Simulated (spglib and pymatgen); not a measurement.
# Y(SiPt)₂ in I4/mmm

```cif
data_Pt4Si4Y2
_chemical_formula_sum 'Y2 Si4 Pt4'
_space_group_name_H-M_alt 'I4/mmm'
_space_group_IT_number 139
_space_group_name_Hall '-I 4 2'
_cell_length_a 4.18621
_cell_length_b 4.18621
_cell_length_c 9.93210
_cell_angle_alpha 90.000
_cell_angle_beta 90.000
_cell_angle_gamma 90.000
loop_
_atom_site_label
_atom_site_type_symbol
_atom_site_symmetry_multiplicity
_atom_site_Wyckoff_symbol
_atom_site_fract_x
_atom_site_fract_y
_atom_site_fract_z
_atom_site_occupancy
Y1 Y 2 a 0.00000 0.00000 0.00000 1
Si1 Si 4 e 0.00000 0.00000 0.38262 1
Pt1 Pt 4 d 0.00000 0.50000 0.25000 1
```

Q: Do the factor-group analysis of the Γ-point phonons.

A: Point group 4/mmm, 5 atoms in the primitive cell, 15 modes. Γ = A1g + B1g + 2Eg + 3A2u + 3Eu. Acoustic: A2u + Eu. IR active: 2A2u + 2Eu. Raman active: A1g + B1g + 2Eg. Silent: none. (Labels as in phonopy's character tables, standard setting.)

The structure is the DFT-relaxed one (GGA, GGA+U or r2SCAN) of Materials Project entry mp-3999. Worked out with spglib and pymatgen to 0.01 Å.
